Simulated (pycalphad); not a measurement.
**Freezing of Al-Sn-Zn alloys with rising Zn**

Source of the numbers: pycalphad with the COST 507 light-alloy database (1999); pressure 1 atm. The data set is of 1999 and partly superseded. Amounts are mole fractions of atoms.

Scheil-Gulliver runs (no diffusion in the solid, steps of 2 K) beside full equilibrium.

```tsv
alloy	liquidus (K)	Scheil, half solid (K)	Scheil, 80 % solid (K)	Scheil, invariant end (K)	liquid left at that end	equilibrium solidus (K)
Al-31.89Sn-2.013Zn (wt.%)	[?]	[?]	[?]	471	[?]	[?]
Al-31.7Sn-3.002Zn (wt.%)	884	863	824	471	0.07	490
Al-31.51Sn-3.979Zn (wt.%)	882	860	817	471	0.09	486
Al-29.45Sn-14.87Zn (wt.%)	863	831	710	471	0.11	471
```

Task: What belongs in the gaps?

Result: 
- Al-31.89Sn-2.013Zn (wt.%), liquidus (K): 886
- Al-31.89Sn-2.013Zn (wt.%), Scheil, half solid (K): 866
- Al-31.89Sn-2.013Zn (wt.%), Scheil, 80 % solid (K): 832
- Al-31.89Sn-2.013Zn (wt.%), liquid left at that end: 0.04
- Al-31.89Sn-2.013Zn (wt.%), equilibrium solidus (K): 494
